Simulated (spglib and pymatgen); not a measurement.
HoMgPd: a form to analyse

The cell below is in an arbitrary setting: basis, origin, orientation and order of atoms are not standard.

```cif
data_Ho3Mg3Pd3
_chemical_formula_sum 'Ho3 Mg3 Pd3'
_space_group_name_H-M_alt 'P 1'
_space_group_IT_number 1
_cell_length_a 7.36202
_cell_length_b 13.38680
_cell_length_c 7.36202
_cell_angle_alpha 90.000
_cell_angle_beta 120.000
_cell_angle_gamma 145.580
loop_
_space_group_symop_operation_xyz
  'x, y, z'
loop_
_atom_site_label
_atom_site_type_symbol
_atom_site_fract_x
_atom_site_fract_y
_atom_site_fract_z
_atom_site_occupancy
Ho1 Ho 0.56168 0.30758 0.09945 1
Ho2 Ho 0.73868 0.30758 0.68795 1
Ho3 Ho 0.15018 0.30758 0.51095 1
Mg1 Mg 0.15018 0.80758 0.35594 1
Mg2 Mg 0.90667 0.80758 0.59945 1
Mg3 Mg 0.39369 0.80758 0.84296 1
Pd1 Pd 0.48351 0.80758 0.26612 1
Pd2 Pd 0.81684 0.80758 0.93279 1
Pd3 Pd 0.15018 0.30758 0.09945 1
```

Problem. Reduce this cell to its standard setting and name the space group.

Solution. Hexagonal, point group -6m2, Pearson symbol hP9; the primitive cell holds 9 atoms. Sites, in one of the equivalent choices of origin:

Space group P-62m (No. 189); a = b = 7.3620 Å, c = 4.0753 Å, α = β = 90.00°, γ = 120.00°

```json
[
 {"atom": "Ho", "site": "3f", "symmetry": "m2m", "x": "0.0000", "y": "0.5885", "z": "0.0000"},
 {"atom": "Mg", "site": "3g", "symmetry": "m2m", "x": "0.7565", "y": "0.7565", "z": "0.5000"},
 {"atom": "Pd", "site": "2d", "symmetry": "-6..", "x": "0.3333", "y": "0.6667", "z": "0.5000"},
 {"atom": "Pd", "site": "1a", "symmetry": "-62m", "x": "0.0000", "y": "0.0000", "z": "0.0000"}
]
```

Structure: Materials Project mp-1205936, relaxed with DFT. Worked out with spglib and pymatgen to 0.01 Å.
